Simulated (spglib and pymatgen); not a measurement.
# CeSi2Rh: a form to analyse

CeSi2Rh: orthorhombic, a = 4.2016 Å, b = 16.8513 Å, c = 4.1591 Å, α = 90.00°, β = 90.00°, γ = 90.00°.

Question: Compute d for (-1 2 -1) and (2 1 -1) and their interplanar angle.

Answer: d(-1 2 -1) = 2.789 Å, d(2 1 -1) = 1.864 Å, angle between normals 104.6°; both lie in the zone [-1 -3 -5].

Question: Compute d for (0 1 -1) and (0 -1 2) and their interplanar angle.

Answer: d(0 1 -1) = 4.038 Å, d(0 -1 2) = 2.064 Å, angle between normals 173.2°; both lie in the zone [100].

Question: Give the spacings of the planes (-1 0 1) and (310) and the angle between them.

Answer: d(-1 0 1) = 2.956 Å, d(310) = 1.396 Å, angle between normals 134.5°; both lie in the zone [-1 3 -1].

Structure: Materials Project mp-1025411, relaxed with DFT. (spglib and pymatgen; tolerance 0.01 Å.)
